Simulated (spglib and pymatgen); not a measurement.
Film: HoMgGa, P-62m (No. 189), a = b = 7.1999 Å, c = 4.4051 Å, α = β = 90.00°, γ = 120.00°.

Substrate: Si, Fd-3m, origin choice 1 (No. 227), a = b = c = 5.4437 Å, α = β = γ = 90.00°; face (001).

Question: How well do low-index faces of HoMgGa match Si (001)? Give a small common cell within about 3 % in length and 1 % in angle.

Answer: Several could match; the one computed here: lattice matching after Zur and McGill, cells up to 250 Å², about 3 % in length and 1 % in angle, strain as put on the film; geometry alone, chemistry at the interface ignored.

```csv
film face,film meshes,substrate meshes,area (Å²),side 1 (Å),side 2 (Å),angle (°),strain 1 (%),strain 2 (%)
(001),5,15,222.3,12.17,19.25,71.6,-2.4,+1.0
(100),none,–,–,–,–,–,–,–
(110),none,–,–,–,–,–,–,–
(101),none,–,–,–,–,–,–,–
```

Si: The structure is the DFT-relaxed one (GGA, GGA+U or r2SCAN) of Materials Project entry mp-149.

Structure: Materials Project mp-1205995, relaxed with DFT. Worked out with spglib and pymatgen to 0.01 Å.
